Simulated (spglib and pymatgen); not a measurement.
Total pair distribution g(r) of the ideal crystal, all pairs weighted alike, broadened by a Gaussian of σ = 0.08 Å:

(r (Å), g(r)): (1.3, 0.00); (1.4, 0.08); (1.5, 0.62); (1.6, 1.95); (1.7, 3.66); (1.8, 2.50); (1.9, 0.43); (2.0, 0.03); (2.1, 0.15); (2.2, 0.38); (2.3, 0.22); (2.4, 0.05); (2.5, 0.54); (2.6, 2.29); (2.7, 2.29); (2.8, 0.54); (2.9, 0.06); (3.0, 0.49); (3.1, 1.74); (3.2, 1.72); (3.3, 1.06); (3.4, 1.17); (3.5, 0.77); (3.6, 0.31); (3.7, 0.66); (3.8, 1.10); (3.9, 0.87); (4.0, 1.03); (4.1, 1.25); (4.2, 1.20); (4.3, 1.23); (4.4, 1.05); (4.5, 1.40); (4.6, 1.69); (4.7, 1.06); (4.8, 0.71); (4.9, 0.71); (5.0, 0.52); (5.1, 0.69); (5.2, 1.40); (5.3, 1.29); (5.4, 0.83); (5.5, 1.06); (5.6, 1.11); (5.7, 0.99); (5.8, 0.87); (5.9, 0.75); (6.0, 0.49)

Problem. Which structure gives this pair distribution?
A. GaN, F-43m (No. 216), a = b = c = 4.5070 Å, α = β = γ = 90.00°
B. Ba5P4, Cmce (No. 64), a = 16.7289 Å, b = 8.4306 Å, c = 8.5114 Å, α = β = γ = 90.00°
C. SrP2, P2₁/c (No. 14), a = 6.1540 Å, b = 11.9439 Å, c = 7.4893 Å, α = γ = 90.00°, β = 126.74°
D. P3N5, Imm2 (No. 44), a = 2.6291 Å, b = 13.0575 Å, c = 4.4901 Å, α = β = γ = 90.00°

Solution. D, P3N5, Imm2 (No. 44), a = 2.6291 Å, b = 13.0575 Å, c = 4.4901 Å, α = β = γ = 90.00°

Other candidates: Ba5P4, DFT-relaxed, Materials Project mp-1105231; SrP2, DFT-relaxed, Materials Project mp-1105302; GaN, DFT-relaxed, Materials Project mp-830.

Coordinates from mp-1954 of the Materials Project (computed, not measured). Worked out with spglib and pymatgen to 0.01 Å.
